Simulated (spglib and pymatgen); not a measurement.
Space group Pnma (No. 62); a = 7.592 Å, b = 10.458 Å, c = 7.209 Å, α = β = γ = 90.00°

```
atom  site  symmetry       x       y       z
----  ----  --------  ------  ------  ------
K       4c       .m.  0.4297  0.2500  0.0241
Ca      4a        -1  0.0000  0.0000  0.0000
Cl      8d         1  0.1996  0.0537  0.3056
Cl      4c       .m.  0.0302  0.2500  0.8970
```

Q: Decompose the zone-centre vibrations into irreducible representations and say which are IR or Raman active.

A: Point group mmm, 20 atoms in the primitive cell, 60 modes. Γ = 7Ag + 5B1g + 7B2g + 5B3g + 8Au + 10B1u + 8B2u + 10B3u. Acoustic: B1u + B2u + B3u. IR active: 9B1u + 7B2u + 9B3u. Raman active: 7Ag + 5B1g + 7B2g + 5B3g. Silent: 8Au. (Labels as in phonopy's character tables, standard setting.)

Structure: Materials Project mp-1211643, relaxed with DFT. By spglib and pymatgen, symprec 0.01 Å.
